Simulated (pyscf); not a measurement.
H₃C–O–SiH₃ + HO–SiH₃ → H₃Si–O–SiH₃ + H₃C–OH, a four-centre exchange (singlet surface; O–Si, H–O broken, O–Si, H–O formed). PySCF, gas phase, ωB97X-D3(BJ)/def2-SVP geometries. Energies in eV from the separated reactants.

Small-basis levels: PySCF, no dispersion term, spherical d functions. 

### Question
In single points HF/3-21G puts the saddle at 0.28 eV and the reaction energy at -0.35 eV. Should these be trusted to within a few kcal/mol? Compare with ωB97M-D3(BJ)/def2-TZVP.

### Answer
ωB97M-D3(BJ)/def2-TZVP gives ΔE‡ = 0.85 eV and ΔE = -0.16 eV. HF/3-21G lies 0.58 eV under it in the barrier and 0.19 eV under it in the reaction energy, so on this step it does not hold to within 0.13 eV. ωB97M-D3(BJ)/def2-TZVP has limits of its own. On the reactant side the descent ends in a complex (not fully relaxed), 0.29 eV under the separated species and 1.12 eV under the saddle at ωB97X-D3(BJ)/def2-TZVP. On the product side the descent ends in a complex (not fully relaxed), 0.20 eV under the separated species and 1.21 eV under the saddle at ωB97X-D3(BJ)/def2-TZVP. H₃C–O–SiH₃ lies 1.03 eV over its isomer H₃C–SiH₂–OH (electronic energy, ωB97M-D3(BJ)/def2-TZVP). One saddle was located; it need not be the lowest between these sides.
